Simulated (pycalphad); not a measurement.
Source of the numbers: pycalphad with the COST 507 light-alloy database (1999); pressure 1 atm. The database dates from 1999; later assessments differ in places, in temperatures and in the compounds included. Amounts are mole fractions of atoms.

Give the equilibrium state of Al-0.38Mg-26.84Cu (at.%) at 625 K.

ALCU_THETA, fraction 0.806, with no Mg, 33.0 Cu at.%; fcc, fraction 0.187, with 1.0 Mg, 0.43 Cu at.%; SPHASE, fraction 0.008, with 25.0 Mg, 25.0 Cu at.%.

Give the equilibrium state of Al-0.38Mg-26.84Cu (at.%) at 775 K.

ALCU_THETA, fraction 0.821, with no Mg, 32.2 Cu at.%; fcc, fraction 0.179, with 2.1 Mg, 2.2 Cu at.%.

Database names, with the compositions (at.%) that they take in these runs: ALCU_THETA: Al 67 Cu 32; SPHASE: Al 50 Mg 25 Cu 25. An entry "none" or "no" means that the model of the phase leaves that element out.
